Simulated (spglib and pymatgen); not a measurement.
```cif
data_As4Er4Ni4
_chemical_formula_sum 'Er4 Ni4 As4'
_space_group_name_H-M_alt 'P63/mmc'
_space_group_IT_number 194
_space_group_name_Hall '-P 6c 2c'
_cell_length_a 4.01062
_cell_length_b 4.01062
_cell_length_c 15.11552
_cell_angle_alpha 90.000
_cell_angle_beta 90.000
_cell_angle_gamma 120.000
loop_
_atom_site_label
_atom_site_type_symbol
_atom_site_symmetry_multiplicity
_atom_site_Wyckoff_symbol
_atom_site_fract_x
_atom_site_fract_y
_atom_site_fract_z
_atom_site_occupancy
Er1 Er 2 b 0.00000 0.00000 0.25000 1
Er2 Er 2 a 0.00000 0.00000 0.00000 1
Ni1 Ni 4 f 0.33333 0.66667 0.13560 1
As1 As 4 f 0.66667 0.33333 0.12022 1
```

Q: How many optical modes are there at Γ, of which symmetry, and which show in IR and Raman spectra?

A: Point group 6/mmm, 12 atoms in the primitive cell, 36 modes. Γ = 2A1g + 3B1g + 2E1g + 3E2g + 4A2u + 3B2u + 4E1u + 3E2u. Acoustic: A2u + E1u. IR active: 3A2u + 3E1u. Raman active: 2A1g + 2E1g + 3E2g. Silent: 3B1g + 3B2u + 3E2u. (Labels as in phonopy's character tables, standard setting.)

Coordinates from mp-1212933 of the Materials Project (computed, not measured). Analysis: spglib and pymatgen, 0.01 Å.
